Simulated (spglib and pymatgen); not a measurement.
Space group Cmmm (No. 65); a = 5.9540 Å, b = 8.1731 Å, c = 2.8524 Å, α = 90.00°, β = 90.00°, γ = 90.00°

```
atom  site  symmetry       x       y       z
----  ----  --------  ------  ------  ------
Ni      4f     ..2/m  0.2500  0.2500  0.5000
Ni      2a       mmm  0.0000  0.0000  0.0000
O       4h       2mm  0.2937  0.5000  0.5000
O       4i       m2m  0.0000  0.2277  0.0000
```

In the conventional cell, repeated periodically, the O atom at (0.2937, 0.5000, 0.5000) of the first cell is replaced by Sc; no atom relaxes.

Problem. Which space group has the crystal after this change?

Solution. Orthorhombic, point group mm2 (order 4, from 8), Pearson symbol oP14. (No energy is implied.) Sites in one of the equivalent settings:

Space group Pmm2 (No. 25); a = 2.852 Å, b = 8.173 Å, c = 5.954 Å, α = β = γ = 90.00°

```tsv
atom	site	symmetry	x	y	z
Ni	2h	m..	0.5000	0.7500	0.7500
Ni	1a	mm2	0.0000	0.0000	0.0000
O	1c	mm2	0.5000	0.0000	0.2063
O	1c	mm2	0.5000	0.0000	0.7937
O	2g	m..	0.0000	0.2723	0.5000
Ni	2h	m..	0.5000	0.2500	0.2500
Ni	1b	mm2	0.0000	0.5000	0.5000
Sc	1d	mm2	0.5000	0.5000	0.7063
O	1d	mm2	0.5000	0.5000	0.2937
O	2g	m..	0.0000	0.2277	0.0000
```

Coordinates from mp-656887 of the Materials Project (computed, not measured). Analysis: spglib and pymatgen, 0.01 Å.
